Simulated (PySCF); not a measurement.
BeF, SMILES [Be+][F], charge +1. Atoms are numbered in the order given.

```xyz
2

Be     0.0000     0.0000    -0.9123
F      0.0000     0.0000     0.4055
```
Charge +1, spin multiplicity 1.

Coordinates come from a PBE0-D3(BJ)/def2-TZVPD optimisation. The spin state was assumed, not searched.

Method: PySCF 2.14.0 with TDA-PBE0/def2-TZVPD.

Vertical excitations; the highest root listed may be one member of a degenerate set. The molecule is in vacuum. State labels are in the subgroup C2v.

| state | symmetry | energy (eV) | λ (nm) | f | main pairs |
|---|---|---|---|---|---|
| S1 | B2 | 6.36 | 195 | 0.023 | HOMO→LUMO (degenerate set) |
| S2 | B1 | 6.36 | 195 | 0.023 | HOMO−1→LUMO (degenerate set) |
| S3 | A1 | 7.84 | 158 | 0.007 | HOMO−2→LUMO 99 % |
| S4 | A2 | 10.15 | 122 | 0.000 | HOMO→LUMO+1, HOMO−1→LUMO+2 (degenerate set) |
| S5 | A1 | 10.15 | 122 | 0.000 | HOMO−1→LUMO+1, HOMO→LUMO+2 (degenerate set) |
| S6 | A2 | 10.16 | 122 | 0.000 | HOMO−1→LUMO+2 50 %, HOMO→LUMO+1 50 % |
| S7 | B1 | 11.71 | 106 | 0.036 | HOMO−2→LUMO+1 (degenerate set) |
| S8 | B2 | 11.71 | 106 | 0.036 | HOMO−2→LUMO+2 (degenerate set) |
| S9 | A1 | 12.60 | 98 | 0.287 | HOMO→LUMO+2 45 %, HOMO−1→LUMO+1 45 % |
| S10 | B1 | 13.87 | 89 | 0.100 | HOMO−1→LUMO+3 99 % |
| T1 | B2 | 6.16 | 201 | 0 | HOMO→LUMO (degenerate set) |
| T2 | B1 | 6.16 | 201 | 0 | HOMO−1→LUMO (degenerate set) |
| T3 | A1 | 7.54 | 164 | 0 | HOMO−2→LUMO 98 % |
| T4 | A1 | 9.33 | 133 | 0 | HOMO→LUMO+2 48 %, HOMO−1→LUMO+1 48 % |
Triplets are in the Tamm–Dancoff approximation.
